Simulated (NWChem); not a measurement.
System: C2H4O3Si; SMILES O=C1C[Si@@H](O1)O

```xyz
10

O     -0.2220    -2.4584     0.2912
C     -0.0329    -1.2984     0.0661
C      1.2562    -0.4494     0.0143
Si     0.0602     0.9433    -0.4150
O     -0.2050     2.2049     0.6091
O     -1.0286    -0.3761    -0.2354
H      1.7827    -0.4330     0.9731
H      1.9482    -0.8065    -0.7543
H      0.0532     1.5371    -1.7632
H     -0.3223     2.0188     1.5518
```
Atoms are numbered in this order, from 1.

All runs: NWChem. Medium grid unless said otherwise, to which SCAN and Minnesota functionals are sensitive. Geometry: optimised at B3LYP/6-31G* (spherical d). Total energies of different functionals are on different scales.

```csv
level,energy (Ha),highest occupied level (eV),orbital gap (eV),dipole (D)
PBE/def2-SVP,-593.0639,-6.26,5.22,3.31
B3LYP/def2-SVP,-593.5569,-7.58,7.41,3.51
Hartree-Fock/def2-SVP,-591.3377,-11.90,15.79,4.12
M06-2X/def2-SVP,-593.4043,-9.44,10.58,3.63
TPSSh/def2-SVP,-593.5627,-7.01,6.52,3.47
BLYP/def2-SVP,-593.4682,-6.08,5.22,3.31
```
